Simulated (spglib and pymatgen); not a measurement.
The cell below is in an arbitrary setting: basis, origin, orientation and order of atoms are not standard.

```cif
data_PPd5Sn
_chemical_formula_sum 'P1 Pd5 Sn1'
_space_group_name_H-M_alt 'P 1'
_space_group_IT_number 1
_cell_length_a 5.60025
_cell_length_b 8.95594
_cell_length_c 8.03290
_cell_angle_alpha 26.242
_cell_angle_beta 69.599
_cell_angle_gamma 51.295
loop_
_space_group_symop_operation_xyz
  'x, y, z'
loop_
_atom_site_label
_atom_site_type_symbol
_atom_site_fract_x
_atom_site_fract_y
_atom_site_fract_z
_atom_site_occupancy
P1 P 0.88669 0.24476 0.27761 1
Pd1 Pd 0.58741 0.54404 0.77761 1
Pd2 Pd 0.38669 0.74476 0.27761 1
Pd3 Pd 0.08741 0.54404 0.77761 1
Pd4 Pd 0.18597 0.94548 0.77761 1
Pd5 Pd 0.68597 0.94548 0.77761 1
Sn1 Sn 0.88669 0.74476 0.27761 1
```

### Question
Determine the space group and list the independent atoms.

### Answer
Tetragonal, point group 4/mmm, Pearson symbol tP7; the primitive cell holds 7 atoms. Sites, in one of the equivalent choices of origin:

Space group P4/mmm (No. 123); a = 3.9600 Å, b = 3.9600 Å, c = 6.9890 Å, α = 90.00°, β = 90.00°, γ = 90.00°

```csv
atom,site,symmetry,x,y,z
Sn,1c,4/mmm,0.5000,0.5000,0.0000
P,1b,4/mmm,0.0000,0.0000,0.5000
Pd,4i,2mm.,0.0000,0.5000,0.2993
Pd,1a,4/mmm,0.0000,0.0000,0.0000
```

The structure is the DFT-relaxed one (GGA, GGA+U or r2SCAN) of Materials Project entry mp-1025296. Worked out with spglib and pymatgen to 0.01 Å.
